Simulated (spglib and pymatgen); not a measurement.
Simulated powder pattern, Cu Kα, λ = 1.54184 Å (kinematic, ideal powder, no thermal factors, no anomalous dispersion; the 14 strongest lines at most, above 1 %, up to 2θ = 90°):

| 2θ (°) | I/Imax (%) |
|---|---|
| 26.78 | 11 |
| 27.13 | 30 |
| 31.67 | 57 |
| 31.96 | 100 |
| 33.53 | 33 |
| 43.65 | 20 |
| 47.51 | 25 |
| 48.15 | 12 |
| 58.78 | 8.4 |
| 58.78 | 17 |
| 58.96 | 15 |
| 59.40 | 21 |
| 59.95 | 10 |
| 78.67 | 8.0 |

### Question
To which candidate does the pattern belong?
(A) CaH2, Cmcm (No. 63), a = 3.7796 Å, b = 6.6571 Å, c = 5.3460 Å, α = β = γ = 90.00°
(B) ErH3, P-3c1 (No. 165), a = b = 6.2150 Å, c = 6.4939 Å, α = β = 90.00°, γ = 120.00°
(C) GeH4, P2₁2₁2₁ (No. 19), a = 4.8442 Å, b = 7.9089 Å, c = 8.7328 Å, α = β = γ = 90.00°
(D) DyH3, P-3c1 (No. 165), a = b = 6.3108 Å, c = 6.5824 Å, α = β = 90.00°, γ = 120.00°

### Answer
A, CaH2, Cmcm (No. 63), a = 3.7796 Å, b = 6.6571 Å, c = 5.3460 Å, α = β = γ = 90.00°

Other candidates: GeH4, DFT-relaxed, Materials Project mp-1181222; ErH3, DFT-relaxed, Materials Project mp-1190750; DyH3, DFT-relaxed, Materials Project mp-1191571.

Structure: Materials Project mp-1205322, relaxed with DFT. (spglib and pymatgen; tolerance 0.01 Å.)
